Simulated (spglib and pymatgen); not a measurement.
An unreduced description of a crystal follows.

```xyz
3
Lattice="-5.6360 3.2540 5.6278 -3.7574 0.0000 0.0000 0.0000 0.0000 5.6278" Properties=species:S:1:pos:R:3 pbc="T T T"
Co    -5.5046     1.2467     4.4807
Te    -3.6259     0.1620     5.8054
Te    -7.3832     2.3313     8.7838
```

Problem. Determine the space group and list the independent atoms.

Solution. Trigonal, point group -3m, Pearson symbol hP3, CdI2 type structure; the primitive cell holds 3 atoms. Sites, in one of the equivalent choices of origin:

Space group P-3m1 (No. 164); a = b = 3.7574 Å, c = 5.6278 Å, α = β = 90.00°, γ = 120.00°

```
atom  site  symmetry       x       y       z
----  ----  --------  ------  ------  ------
Co      1a      -3m.  0.0000  0.0000  0.0000
Te      2d       3m.  0.3333  0.6667  0.2354
```

Structure: Materials Project mp-1009641, relaxed with DFT. Worked out with spglib and pymatgen to 0.01 Å.
